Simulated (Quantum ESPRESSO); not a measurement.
```
InRb2YF6
1.0
    0.00000     4.81881     4.81881
    4.81881     0.00000     4.81881
    4.81881     4.81881     0.00000
Rb Y In F
2 1 1 6
Direct
  0.75000   0.75000   0.75000
  0.25000   0.25000   0.25000
  0.00000   0.00000   0.00000
  0.50000   0.50000   0.50000
  0.77281   0.22719   0.22719
  0.22719   0.77281   0.77281
  0.22719   0.77281   0.22719
  0.77281   0.22719   0.77281
  0.22719   0.22719   0.77281
  0.77281   0.77281   0.22719
```
The cell comes from the Materials Project (a computed structure). It is Rb2YInF6 in Fm-3m; whether this form has been observed was not checked. Stability against distortions was not tested. Forces on the atoms reach 0.15 eV/Å at this level. The run has no spin polarisation.

A lattice sum over point charges, one formal value an element (Rb +1, Y +3, In +1, F -1), with no Sternheimer factor, costs far less than a self-consistent run. Taken along the main axis of each site's self-consistent tensor, it gives:

```json
[
 {"site": "F (atoms 5, 6, 7, 8, 9, 10)", "V along that axis, point charges (a.u.)": "0.072"}
]
```

How do the values of a PBE PAW density (pw.x of a modified build of Quantum ESPRESSO, JTH datasets) with the all-electron reconstruction of Petrilli and co-workers compare?


| site | Vzz, PAW (a.u.) | PAW over point charges |
|---|---|---|
| F | 0.140 | 1.9 |
  Cores are frozen. Against all-electron runs on small test molecules, this scheme's |Vzz| missed by −6 to +4 % (−29 % in KF) on F.
